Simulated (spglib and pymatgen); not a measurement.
Total pair distribution g(r) of the ideal crystal, all pairs weighted alike, broadened by a Gaussian of σ = 0.08 Å:

```
r (Å) | g(r)
      1.5 |  0.00
      1.6 | # 0.11
      1.7 | ######### 0.87
      1.8 | ################ 1.56
      1.9 | ####### 0.72
      2.0 | ## 0.24
      2.1 | ############# 1.26
      2.2 | ############################## 2.93
      2.3 | #################### 1.93
      2.4 | ### 0.34
      2.5 |  0.01
      2.6 |  0.00
      2.7 |  0.04
      2.8 | #### 0.36
      2.9 | ############ 1.20
      3.0 | #################### 1.97
      3.1 | ###################### 2.13
      3.2 | ############### 1.50
      3.3 | ########### 1.04
      3.4 | ######### 0.88
      3.5 | ################ 1.56
      3.6 | ################### 1.87
      3.7 | ################ 1.55
      3.8 | ############## 1.34
      3.9 | ####### 0.68
      4.0 | ### 0.27
      4.1 | ## 0.20
      4.2 | #### 0.35
      4.3 | ###### 0.58
      4.4 | ###### 0.60
      4.5 | ##### 0.50
      4.6 | ###### 0.57
      4.7 | ############ 1.16
      4.8 | #################### 1.92
      4.9 | #################### 1.96
      5.0 | ########### 1.05
      5.1 | ####### 0.70
      5.2 | ############ 1.19
      5.3 | ############### 1.51
      5.4 | ############### 1.47
      5.5 | ############ 1.15
      5.6 | ########## 0.99
      5.7 | ######## 0.81
      5.8 | ##### 0.50
      5.9 | #### 0.39
      6.0 | #### 0.40
```

Q: Which structure gives this pair distribution?
(A) Mn2GeO4, Imma (No. 74), a = 6.1180 Å, b = 12.2943 Å, c = 8.8860 Å, α = β = γ = 90.00°
(B) Rb2Mn3O4, C2/c (No. 15), a = 15.5640 Å, b = 6.6529 Å, c = 5.9790 Å, α = γ = 90.00°, β = 101.93°
(C) Mn2TeO6, P4₂/mnm (No. 136), a = b = 4.6058 Å, c = 9.0784 Å, α = β = γ = 90.00°
(D) MnCO3, P-1 (No. 2), a = 3.8514 Å, b = 4.8673 Å, c = 6.2000 Å, α = 89.54°, β = 73.79°, γ = 89.89°

A: A, Mn2GeO4, Imma (No. 74), a = 6.1180 Å, b = 12.2943 Å, c = 8.8860 Å, α = β = γ = 90.00°

Other candidates: Rb2Mn3O4, DFT-relaxed, Materials Project mp-1188117; Mn2TeO6, DFT-relaxed, Materials Project mp-1210598; MnCO3, DFT-relaxed, Materials Project mp-1078473.

Coordinates from mp-22781 of the Materials Project (computed, not measured). By spglib and pymatgen, symprec 0.01 Å.
